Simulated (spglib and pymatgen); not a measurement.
Ni$_{3}$(BiS)$_{2}$ structure problem

```
CELL_PARAMETERS angstrom
      5.55168    -4.02400     0.00000
      5.55168     4.02400     0.00000
     -5.49681     0.00000     5.72314
ATOMIC_POSITIONS crystal
  Ni 0.97831 0.97831 0.70867
  Ni 0.02169 0.02169 0.29133
  Ni 0.00000 0.50000 0.00000
  Ni 0.50000 0.00000 0.00000
  Ni 0.73199 0.26801 0.00000
  Ni 0.26801 0.73199 0.00000
  Bi 0.74790 0.74790 0.24211
  Bi 0.25210 0.25210 0.75789
  Bi 0.22705 0.22705 0.22003
  Bi 0.77295 0.77295 0.77997
  S  0.74903 0.28677 0.28934
  S  0.25097 0.71323 0.71066
  S  0.71323 0.25097 0.71066
  S  0.28677 0.74903 0.28934
```

Give the reciprocal lattice vectors (with 2π) and the volume of the Brillouin zone.

rows in 1/Å:
```
 0.5659  -0.7807   0.5435
 0.5659   0.7807   0.5435
 0.0000   0.0000   1.0979
```

Zone volume 0.9700 Å⁻³.

How many irreducible k-points remain of a Γ-centred 6×6×6 mesh, with time reversal?

68 of 216.

The structure is the DFT-relaxed one (GGA, GGA+U or r2SCAN) of Materials Project entry mp-553994. By spglib and pymatgen, symprec 0.01 Å.
